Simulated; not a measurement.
**Hyperfine shifts in CuSnF6 from spin-polarised DFT**

How far does Cu shift the 19F and 119Sn resonances of CuSnF6 at 340 K?

Calculated with an electronic-structure code; DFT, r2SCAN, plane-wave PAW, default files (PAW set soft_2), collinear spin, scalar-relativistic.

## 1. The starting structure

The cell holds 16 atoms: 2 Sn, 2 Cu and 12 F. Its edges and angles: a = 10.210 Å, b = 5.169 Å, c = 5.435 Å, α = 62.5°, β = 89.8°, γ = 61.6°.

Coordinates:

```cif
data_structure
_symmetry_space_group_name_H-M 'P-1'
_symmetry_Int_Tables_number 2
_cell_length_a 5.1050
_cell_length_b 5.1694
_cell_length_c 5.4349
_cell_angle_alpha 62.464
_cell_angle_beta 89.831
_cell_angle_gamma 61.623
_cell_volume 107.49
loop_
_atom_site_label
_atom_site_type_symbol
_atom_site_symmetry_multiplicity
_atom_site_Wyckoff_symbol
_atom_site_fract_x
_atom_site_fract_y
_atom_site_fract_z
_atom_site_occupancy
Sn1 Sn 1 f 0.50000 0.00000 0.50000 1
Cu1 Cu 1 a 0.00000 0.00000 0.00000 1
F1 F 2 i 0.87075 0.87902 0.75652 1
F2 F 2 i 0.39845 0.47104 0.26402 1
F3 F 2 i 0.75876 0.87123 0.25157 1
```

The cell is an entry of the Crystallography Open Database; it need not be the form that is stable at ambient conditions. The run's cell holds 16 atoms, a multiple of the primitive cell, so that one ion can be reversed against another. The atoms were relaxed beforehand at this level of theory at fixed cell, with all moments parallel.

## 2. All moments parallel

The hyperfine field is read from the state with all Cu moments parallel, which stands for the saturated paramagnet.

input.yaml

```yaml
crystal:
  lattice:
    - [10.21, 0.0, 0.0]
    - [2.45681217, 4.54821616, 0.0]
    - [0.01600863, 2.8470825, 4.629431]
  atoms:
    - { symbol: Sn, position: [0.25, 0.0, 0.5] }
    - { symbol: Sn, position: [0.75, 0.0, 0.5] }
    - { symbol: Cu, position: [0.0, 0.0, 0.0], spin: 1.0 }
    - { symbol: Cu, position: [0.5, 0.0, 0.0], spin: 1.0 }
    - { symbol: F, position: [0.4353738057, 0.8790173949, 0.7565186247] }
    - { symbol: F, position: [0.9353738057, 0.8790173949, 0.7565186247] }
    - { symbol: F, position: [0.0646261943, 0.1209826051, 0.2434813753] }
    - { symbol: F, position: [0.5646261943, 0.1209826051, 0.2434813753] }
    - { symbol: F, position: [0.1992233998, 0.4710421869, 0.2640214576] }
    - { symbol: F, position: [0.6992233998, 0.4710421869, 0.2640214576] }
    - { symbol: F, position: [0.3007766002, 0.5289578131, 0.7359785424] }
    - { symbol: F, position: [0.8007766002, 0.5289578131, 0.7359785424] }
    - { symbol: F, position: [0.3793775914, 0.8712277547, 0.251569313] }
    - { symbol: F, position: [0.8793775914, 0.8712277547, 0.251569313] }
    - { symbol: F, position: [0.1206224086, 0.1287722453, 0.748430687] }
    - { symbol: F, position: [0.6206224086, 0.1287722453, 0.748430687] }
magnetization:
  spin_polarized: true
kpoints:
  mp_grid: { grid: [3, 6, 5] }
scf:
  lower_state_search: "off"
  occupations: { method: fermi_dirac, width: 0.02 }
hamiltonian:
  xc: r2scan
output:
  efg: { contact_densities: true, quadrupole_moments_barn: { Cu: -0.22 } }
  forces: false
  write_density: true
  write_potential: true
  elf: true
  volumetric_format: npy
```

Launch:

```sh
$ dft run input.yaml --threads 4 --pin off --max-ram 8192MiB --backend cpu --events-out ev --progress --plain --runs-dir out
```

Numbers of over 12 decimals in the logs are rounded to 6 here.

The program printed:

```text
[a pick of lines, long numbers rounded; other set-up, energy and force rows are left out]
Functional definition: r2SCAN
Crystal: 16 atoms, lattice volume = 214.978 Å³
Basis set: ecut = 500 eV, 5449 PW (Γ), exchange–correlation on 300×160×160 points (64 copies of the dense FFT grid, shifted against one another)
Symmetry: 4 space group operations
Magnetic group: BNS 2.4 (UNI 4), of the structure as read, at distance tolerance 6.0e-5 Å
k-points: 46 of 90
Functional: x = r2scan, c = r2scan; τ floored in thin density (d = 2e-4 eV/Å³)
SCF iter   1: F=-35013.727791 eV  HF=-35070.714071 eV  |F-HF|=5.70e1  |Δ(HF+E_count)|=         —  Δρ=1.37e-1 (↑5.73e-2 ↓1.37e-1)  dr2=5.88e1  dr2_τ=8.38e-2  dr2_m=4.28e0  M=0.372 μB ∫|m|=0.412 μB  β_m=0.30  ethr=3.10e-3  ⟨swp⟩=6.0  Hψ=32768  notcnv=0  defer=70
preconditioner: auto → none  [metal: Δε(μ)=0.005 eV  Ē_g=20.242 eV  σ=0.020 eV  W_gap=0.06  n_scr=60 (ndim 8)  ℏωp=29.3 eV  f_vac=0.156  D(μ)=30.36/eV (n_scr^D=474)  sad-step TF]
SCF iter   2: F=-35055.423987 eV  HF=-35060.064729 eV  |F-HF|=4.64e0  |Δ(HF+E_count)|=    1.06e1  Δρ=4.40e-2 (↑2.97e-2 ↓4.40e-2)  dr2=7.77e0  dr2_τ=1.48e-1  dr2_m=3.83e-1  M=1.976 μB ∫|m|=2.030 μB  β_m=0.30  ethr=3.10e-3  ⟨swp⟩=3.0  Hψ=18166  notcnv=0  defer=1071  κ⁻¹=1.0e0(r=1)
preconditioner: auto → Resta (q_TF=auto, 2.569 Å⁻¹)  ε∞=3.2  [insulator: Δε(μ)=0.090 eV  Ē_g=19.890 eV  σ=0.020 eV  W_gap=0.75  n_scr=60 (ndim 8)  ℏωp=29.3 eV  f_vac=0.155  D(μ)=1.10/eV (n_scr^D=2)  ε∞_Penn≈3.2]
SCF iter   3: F=-35058.714150 eV  HF=-35058.946195 eV  |F-HF|=2.32e-1  |Δ(HF+E_count)|=    1.12e0  Δρ=2.70e-2 (↑1.95e-2 ↓2.70e-2)  dr2=2.19e0  dr2_τ=3.11e-2  dr2_m=2.54e-1  M=2.000 μB ∫|m|=2.088 μB  β_m=1.00  ethr=3.10e-3  ⟨swp⟩=2.1  Hψ=11602  notcnv=0  defer=1062  κ⁻¹=5.2e-2(r=2)
SCF iter   4: F=-35059.658546 eV  HF=-35059.015381 eV  |F-HF|=6.43e-1  |Δ(HF+E_count)|=   6.92e-2  Δρ=1.38e-2 (↑1.09e-2 ↓1.38e-2)  dr2=6.41e-1  dr2_τ=6.41e-3  dr2_m=3.28e-2  M=2.000 μB ∫|m|=2.165 μB  β_m=1.00  ethr=1.46e-3  ⟨swp⟩=2.4  Hψ=16810  notcnv=0  defer=1053  κ⁻¹=4.4e-3(r=3)
SCF iter   5: F=-35059.992539 eV  HF=-35059.684202 eV  |F-HF|=3.08e-1  |Δ(HF+E_count)|=   6.69e-1  Δρ=9.04e-3 (↑3.56e-3 ↓9.04e-3)  dr2=1.75e-1  dr2_τ=1.50e-3  dr2_m=2.18e-2  M=2.000 μB ∫|m|=2.178 μB  β_m=1.00  ethr=4.27e-4  ⟨swp⟩=3.0  Hψ=15609  notcnv=0  defer=1053  κ⁻¹=8.7e-5(r=4)
SCF iter   6: F=-35059.994305 eV  HF=-35059.808254 eV  |F-HF|=1.86e-1  |Δ(HF+E_count)|=   1.24e-1  Δρ=5.96e-3 (↑5.03e-3 ↓5.96e-3)  dr2=1.53e-1  dr2_τ=7.98e-4  dr2_m=6.93e-4  M=2.000 μB ∫|m|=2.173 μB  β_m=1.00  ethr=1.16e-4  ⟨swp⟩=2.1  Hψ=10653  notcnv=0  defer=1046  κ⁻¹=4.5e-5(r=5)
SCF iter   7: F=-35060.007450 eV  HF=-35059.906590 eV  |F-HF|=1.01e-1  |Δ(HF+E_count)|=   9.83e-2  Δρ=1.86e-3 (↑1.66e-3 ↓1.86e-3)  dr2=1.49e-2  dr2_τ=3.60e-4  dr2_m=2.48e-4  M=2.000 μB ∫|m|=2.168 μB  β_m=1.20  ethr=1.02e-4  ⟨swp⟩=3.0  Hψ=13895  notcnv=0  defer=1046
SCF iter   8: F=-35060.021356 eV  HF=-35059.966534 eV  |F-HF|=5.48e-2  |Δ(HF+E_count)|=   5.99e-2  Δρ=1.23e-3 (↑8.51e-4 ↓1.23e-3)  dr2=7.21e-3  dr2_τ=1.04e-4  dr2_m=3.70e-4  M=2.000 μB ∫|m|=2.170 μB  β_m=1.20  ethr=9.92e-6  ⟨swp⟩=2.0  Hψ=17520  notcnv=0  defer=1064  κ⁻¹=1.0e0(r=1)
SCF iter   9: F=-35060.023773 eV  HF=-35059.989704 eV  |F-HF|=3.41e-2  |Δ(HF+E_count)|=   2.32e-2  Δρ=7.61e-4 (↑6.72e-4 ↓7.61e-4)  dr2=4.33e-3  dr2_τ=4.00e-5  dr2_m=1.82e-5  M=2.000 μB ∫|m|=2.168 μB  β_m=1.20  ethr=4.80e-6  ⟨swp⟩=2.0  Hψ=11637  notcnv=0  defer=1064  κ⁻¹=8.8e-2(r=2)
SCF iter  10: F=-35060.026368 eV  HF=-35060.020728 eV  |F-HF|=5.64e-3  |Δ(HF+E_count)|=   3.10e-2  Δρ=4.03e-4 (↑3.07e-4 ↓4.03e-4)  dr2=8.65e-4  dr2_τ=8.13e-6  dr2_m=3.77e-5  M=2.000 μB ∫|m|=2.166 μB  β_m=1.20  ethr=2.89e-6  ⟨swp⟩=2.0  Hψ=15157  notcnv=0  defer=1064  κ⁻¹=3.5e-2(r=3)
SCF iter  11: F=-35060.026882 eV  HF=-35060.026488 eV  |F-HF|=3.93e-4  |Δ(HF+E_count)|=   5.76e-3  Δρ=1.79e-4 (↑1.78e-4 ↓1.79e-4)  dr2=1.43e-4  dr2_τ=2.29e-6  dr2_m=2.17e-7  M=2.000 μB ∫|m|=2.165 μB  β_m=1.20  ethr=5.77e-7  ⟨swp⟩=2.0  Hψ=15031  notcnv=0  defer=1064  κ⁻¹=5.1e-3(r=4)
SCF iter  12: F=-35060.026923 eV  HF=-35060.026762 eV  |F-HF|=1.60e-4  |Δ(HF+E_count)|=   2.74e-4  Δρ=1.10e-4 (↑9.16e-5 ↓1.10e-4)  dr2=4.09e-5  dr2_τ=3.97e-7  dr2_m=6.05e-7  M=2.000 μB ∫|m|=2.164 μB  β_m=1.20  ethr=9.51e-8  ⟨swp⟩=2.0  Hψ=15519  notcnv=0  defer=1064  κ⁻¹=7.8e-4(r=5)
SCF iter  13: F=-35060.027158 eV  HF=-35060.027115 eV  |F-HF|=4.32e-5  |Δ(HF+E_count)|=   3.53e-4  Δρ=6.13e-5 (↑3.36e-5 ↓6.13e-5)  dr2=1.36e-5  dr2_τ=7.69e-8  dr2_m=5.37e-7  M=2.000 μB ∫|m|=2.164 μB  β_m=1.20  ethr=2.73e-8  ⟨swp⟩=2.0  Hψ=14169  notcnv=0  defer=1064  κ⁻¹=1.2e-4(r=6)
SCF iter  14: F=-35060.027164 eV  HF=-35060.027162 eV  |F-HF|=2.44e-6  |Δ(HF+E_count)|=   4.67e-5  Δρ=2.29e-5 (↑1.78e-5 ↓2.29e-5)  dr2=2.25e-6  dr2_τ=1.65e-8  dr2_m=2.17e-8  M=2.000 μB ∫|m|=2.164 μB  β_m=1.20  ethr=9.04e-9  ⟨swp⟩=2.0  Hψ=14300  notcnv=0  defer=1064  κ⁻¹=1.6e-5(r=7)
SCF iter  15: F=-35060.027167 eV  HF=-35060.027162 eV  |F-HF|=4.85e-6  |Δ(HF+E_count)|=   2.28e-7  Δρ=2.29e-5 (↑1.45e-5 ↓2.29e-5)  dr2=1.30e-6  dr2_τ=8.74e-9  dr2_m=5.88e-8  M=2.000 μB ∫|m|=2.164 μB  β_m=1.20  ethr=1.50e-9  ⟨swp⟩=2.0  Hψ=14326  notcnv=0  defer=1064  κ⁻¹=4.5e-6(r=8)
[...]
SCF 1 converged in 19 iterations: F = -35060.027168 eV  dr2 = 8.81e-9
SCF converged after 19 iterations
Magnetization: 2.0000 μB (76.0000 up, 74.0000 down)
Absolute magnetization: 2.1299 μB (∫|ρ↑−ρ↓|, with the PAW one-centre terms)
Per-site moments (μB) at R_I (Å): [(0.00237328, 0.799788), (0.00237328, 0.799788), (0.808735, 0.797758), (0.808735, 0.797758), (0.041839, 0.797758), (0.041839, 0.797758), (0.041839, 0.797758), (0.041839, 0.797758), (0.00454557, 0.799788), (0.00454557, 0.799788), (0.00454557, 0.799788), (0.00454557, 0.799788), (0.041944, 0.799549), (0.041944, 0.799549), (0.041944, 0.799549), (0.041944, 0.799549)]
Free energy (F): -35060.027168 eV
Fermi energy:    4.300648 eV
--- PAW observables at the nuclei: V_zz in 10²¹ V/m², potentials from the cell's mean, atoms counted from 1 ---
  atom   1  Sn V_zz =    -9.787648   η = 0.0860   by run symmetry: allowed
            electrostatic potential = -8166.955839 V   contact ρ = 1235413.033987 e/Å³   contact ρ_s (e/Å³): all electrons +0.195588, valence +0.182220
  atom   2  Sn V_zz =    -9.787648   η = 0.0860   by run symmetry: allowed
            electrostatic potential = -8166.955839 V   contact ρ = 1235413.033987 e/Å³   contact ρ_s (e/Å³): all electrons +0.195588, valence +0.182220
  atom   3  Cu V_zz =   -27.225534   η = 0.0372   by run symmetry: allowed   C_q = +144.8283 MHz
            electrostatic potential = -3750.814609 V   contact ρ = 147397.973489 e/Å³   contact ρ_s (e/Å³): all electrons -1.261467, valence +1.523563
  atom   4  Cu V_zz =   -27.225534   η = 0.0372   by run symmetry: allowed   C_q = +144.8283 MHz
            electrostatic potential = -3750.814609 V   contact ρ = 147397.973489 e/Å³   contact ρ_s (e/Å³): all electrons -1.261467, valence +1.523563
  atom   5  F  V_zz =   +14.859922   η = 0.2624   by run symmetry: allowed
            electrostatic potential = -736.205557 V   contact ρ = 3120.277837 e/Å³   contact ρ_s (e/Å³): all electrons +0.416807, valence +0.520752
  atom   6  F  V_zz =   +14.859922   η = 0.2624   by run symmetry: allowed
            electrostatic potential = -736.205557 V   contact ρ = 3120.277837 e/Å³   contact ρ_s (e/Å³): all electrons +0.416807, valence +0.520752
  atom   7  F  V_zz =   +14.859922   η = 0.2624   by run symmetry: allowed
            electrostatic potential = -736.205557 V   contact ρ = 3120.277837 e/Å³   contact ρ_s (e/Å³): all electrons +0.416807, valence +0.520752
  atom   8  F  V_zz =   +14.859922   η = 0.2624   by run symmetry: allowed
            electrostatic potential = -736.205557 V   contact ρ = 3120.277837 e/Å³   contact ρ_s (e/Å³): all electrons +0.416807, valence +0.520752
  atom   9  F  V_zz =   +14.384088   η = 0.1497   by run symmetry: allowed
            electrostatic potential = -736.764099 V   contact ρ = 3120.970350 e/Å³   contact ρ_s (e/Å³): all electrons -0.042578, valence -0.033360
  atom  10  F  V_zz =   +14.384088   η = 0.1497   by run symmetry: allowed
            electrostatic potential = -736.764099 V   contact ρ = 3120.970350 e/Å³   contact ρ_s (e/Å³): all electrons -0.042578, valence -0.033360
  atom  11  F  V_zz =   +14.384088   η = 0.1497   by run symmetry: allowed
            electrostatic potential = -736.764099 V   contact ρ = 3120.970350 e/Å³   contact ρ_s (e/Å³): all electrons -0.042578, valence -0.033360
  atom  12  F  V_zz =   +14.384088   η = 0.1497   by run symmetry: allowed
            electrostatic potential = -736.764099 V   contact ρ = 3120.970350 e/Å³   contact ρ_s (e/Å³): all electrons -0.042578, valence -0.033360
  atom  13  F  V_zz =   +14.651078   η = 0.2377   by run symmetry: allowed
            electrostatic potential = -736.204232 V   contact ρ = 3120.323638 e/Å³   contact ρ_s (e/Å³): all electrons +0.411216, valence +0.515201
  atom  14  F  V_zz =   +14.651078   η = 0.2377   by run symmetry: allowed
            electrostatic potential = -736.204232 V   contact ρ = 3120.323638 e/Å³   contact ρ_s (e/Å³): all electrons +0.411216, valence +0.515201
  atom  15  F  V_zz =   +14.651078   η = 0.2377   by run symmetry: allowed
            electrostatic potential = -736.204232 V   contact ρ = 3120.323638 e/Å³   contact ρ_s (e/Å³): all electrons +0.411216, valence +0.515201
  atom  16  F  V_zz =   +14.651078   η = 0.2377   by run symmetry: allowed
            electrostatic potential = -736.204232 V   contact ρ = 3120.323638 e/Å³   contact ρ_s (e/Å³): all electrons +0.411216, valence +0.515201
--- Band table (eV; the first three rows and the last of 92) ---
  k-point 0 ↑: bands = ["-113.0196", "-113.0196", "-69.4427", "-69.4427", "-69.4005", "-69.4005", "-67.5823", "-67.5823", "-21.0143", "-20.9180", "-20.8907", "-20.8434", "-20.6693", "-20.5859", "-20.5817", "-20.3363", "-20.3177", "-20.3035", "-19.7517", "-19.7503", "-17.5859", "-17.5849", "-17.5273", "-17.5262", "-17.5208", "-17.5206", "-16.8723", "-16.8622", "-16.5260", "-16.5074", "-4.8224", "-4.3347", "-3.2363", " [...]
  k-point 1 ↑: bands = ["-113.0196", "-113.0196", "-69.4427", "-69.4427", "-69.4005", "-69.4005", "-67.5823", "-67.5823", "-20.9740", "-20.9685", "-20.9002", "-20.8277", "-20.6597", "-20.5903", "-20.4862", "-20.3858", "-20.3276", "-20.3051", "-19.7713", "-19.7666", "-17.5857", "-17.5847", "-17.5272", "-17.5263", "-17.5206", "-17.5205", "-16.8953", "-16.8671", "-16.5195", "-16.5067", "-4.6550", "-4.4458", "-3.0373", " [...]
  k-point 2 ↑: bands = ["-113.0196", "-113.0196", "-69.4427", "-69.4427", "-69.4005", "-69.4005", "-67.5823", "-67.5823", "-21.0425", "-20.9150", "-20.8758", "-20.7982", "-20.6199", "-20.5429", "-20.5097", "-20.4120", "-20.3684", "-20.2854", "-19.8011", "-19.7917", "-17.5853", "-17.5844", "-17.5271", "-17.5264", "-17.5205", "-17.5203", "-16.9343", "-16.8751", "-16.5080", "-16.5055", "-4.5834", "-4.2896", "-3.1372", " [...]
  k-point 45 ↓: bands = ["-111.4611", "-111.4611", "-67.4344", "-67.4344", "-67.4294", "-67.4294", "-67.1191", "-67.1191", "-20.8864", "-20.8713", "-20.8154", "-20.7807", "-20.6297", "-20.6135", "-20.3157", "-20.2782", "-20.2368", "-20.2326", "-19.7561", "-19.7553", "-17.5824", "-17.5821", "-17.5247", "-17.5246", "-17.5184", "-17.5183", "-16.8587", "-16.8443", "-16.5017", "-16.4994", "-4.5248", "-4.4056", "-2.8209",  [...]
```

Run time: 2.3 min. Hardware: 4 threads of Arm Neoverse V1, shared host; peak memory 2.3 GiB.

The cell holds 2.00 μB on 2 Cu, so S = 0.50. The contact field is B = (2μ₀/3) μB ρ_s, 7.769 T for 1 e/Å³, and A_iso = γB/(2πS) sums over all ions. The valence part leaves out the polarisation of the shells that the files keep in the core (H has none; for Li and Na most or all inner electrons count as valence):

```tsv
site	atom	atoms in cell	links to Cu	field (T)	valence part (T)	A_iso (MHz)
F(1)	5	4	bonded to 1 Cu at 1.93 Å	3.24	4.05	260
F(2)	9	4	bonded to 1 Cu at 2.19 Å	-0.331	-0.259	-26.5
F(3)	13	4	bonded to 1 Cu at 1.94 Å	3.19	4.00	256
Sn	1	2	6 Cu through links of 141 to 143° (6)	1.52	1.42	-48.5
```

Spin density in the ac plane at fractional y = 0.000, with atoms of Sn and Cu within 0.2 Å of it.

Ten even steps from '0' (0.0 e/Å³) to '9' (2.9 e/Å³), each cell a mean:
```
62000000000001641000000000004
00000000000000000000000000001
00000000000000000000000000000
00000000000000000000000000000
00000000000000000000000000000
00000000000000000000000000000
00000000000000000000000000000
00000000000000000000000000000
00000000000000000000000000000
00000000000000000000000000000
00000000000000000000000000000
00000000000000000000000000000
00000000000000000000000000000
31000000000001220000000000001
92000000000002960000000000006
```
Columns run along a (10.2 Å), rows up along c (5.4 Å). Atoms in or near the plane, at fractional coordinates: Sn at (0.25, 0.50), Sn at (0.75, 0.50), Cu at (0.00, 0.00), Cu at (0.50, 0.00).

(Continued in part 2 of 2.)

[Logs are printed without paths, hosts, clocks, repeated set-up lines and the standing remarks that a program may print on its own settings, such as how far it seeks lower states.]

[Hosts, paths, dates, database ids (printed as entryN), source tags and the programs' standing remarks are cut or masked in the printed files.]
